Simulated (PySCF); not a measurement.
Gas-phase reaction: 2 GeHCl + Cl2 ⇌ GeCl2 + GeH2Cl2

Method: PySCF energies plus ideal-gas RRHO corrections (1 bar). † marks an energy on the PBE0/def2-TZVP geometry and frequencies; other levels use their own. CCSD(T) freezes the core. All species are closed-shell singlets. B3LYP is the form with VWN-RPA correlation. Ge: all electrons, no relativistic terms. GeHCl: computed as isolated molecules; such fragments, hydroxides, amides, oligomers or adducts are transient or little studied in the gas. CCSD(T) isn't extrapolated to the basis-set limit; its ΔH°(298 K) is -493.3 kJ in def2-SVP and -493.7 kJ in def2-TZVPP. The harmonic model lacks anharmonicity and excited electronic states, which grow with temperature; levels with a mode under 35 cm⁻¹ are left out.

```tsv
level	ΔE electronic, kJ	ΔH°(298 K), kJ	ΔS°(298 K), J/K	ΔG°(1000 K), kJ
B3LYP/def2-TZVP†	-464	-452	-155	-300
BLYP/def2-TZVP†	-438	-426	-155	-274
CCSD(T)/def2-SVP†	-505	-493	-155	-341
PBE/def2-SVP	-493	-482	-155	-329
PBE/def2-TZVP†	-472	-461	-155	-308
r2SCAN/def2-TZVP†	-515	-504	-155	-351
ωB97X-V/def2-TZVP†	-506	-494	-155	-342
```
ΔH° is lowest at r2SCAN/def2-TZVP† and highest at BLYP/def2-TZVP†. No reference value is set beside these.
